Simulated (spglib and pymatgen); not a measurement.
```cif
data_Fe8O20P4
_chemical_formula_sum 'Fe8 P4 O20'
_space_group_name_H-M_alt 'I41/amd :1'
_space_group_IT_number 141
_space_group_name_Hall 'I 4bw 2bw -1bw'
_cell_length_a 5.41845
_cell_length_b 5.41845
_cell_length_c 12.65997
_cell_angle_alpha 90.000
_cell_angle_beta 90.000
_cell_angle_gamma 90.000
loop_
_atom_site_label
_atom_site_type_symbol
_atom_site_symmetry_multiplicity
_atom_site_Wyckoff_symbol
_atom_site_fract_x
_atom_site_fract_y
_atom_site_fract_z
_atom_site_occupancy
Fe1 Fe 8 d 0.25000 0.00000 0.37500 1
P1 P 4 a 0.00000 0.00000 0.00000 1
O1 O 4 b 0.00000 0.00000 0.50000 1
O2 O 16 h 0.23764 0.00000 0.06753 1
```

List the strongest reflections for Cu Kα radiation (λ = 1.54184 Å).

Simulated powder pattern, Cu Kα, λ = 1.54184 Å (kinematic, ideal powder, no thermal factors, no anomalous dispersion; the 30 strongest lines at most, above 1 %, up to 2θ = 90°):

| 2θ (°) | d (Å) | I/Imax (%) | hkl |
|---|---|---|---|
| 17.81 | 4.981 | 31 | (101) |
| 26.78 | 3.329 | 100 | (103) |
| 27.21 | 3.278 | 27 | (112) |
| 28.20 | 3.165 | 14 | (004) |
| 33.06 | 2.709 | 6.7 | (200) |
| 36.06 | 2.491 | 22 | (202) |
| 37.80 | 2.380 | 29 | (211) |
| 39.28 | 2.294 | 5.2 | (105) |
| 43.04 | 2.101 | 33 | (213) |
| 44.00 | 2.058 | 5.3 | (204) |
| 47.46 | 1.916 | 18 | (220) |
| 49.30 | 1.848 | 3.0 | (116) |
| 51.08 | 1.788 | 3.1 | (301) |
| 53.41 | 1.716 | 6.1 | (107) |
| 55.17 | 1.665 | 28 | (206) |
| 55.33 | 1.660 | 12 | (303) |
| 55.56 | 1.654 | 4.2 | (312) |
| 56.12 | 1.639 | 33 | (224) |
| 58.31 | 1.582 | 3.0 | (008) |
| 62.21 | 1.492 | 5.1 | (321) |
| 64.27 | 1.449 | 11 | (217) |
| 65.99 | 1.416 | 6.1 | (323) |
| 69.38 | 1.355 | 13 | (400) |
| 70.84 | 1.330 | 2.5 | (316) |
| 75.82 | 1.255 | 7.5 | (413) |
| 76.49 | 1.245 | 2.6 | (404) |
| 78.65 | 1.217 | 4.2 | (219) |
| 80.76 | 1.190 | 4.7 | (422) |
| 83.67 | 1.156 | 5.5 | (327) |
| 84.47 | 1.147 | 8.3 | (2 0 10) |

Structure: Materials Project mp-18830, relaxed with DFT. By spglib and pymatgen, symprec 0.01 Å.
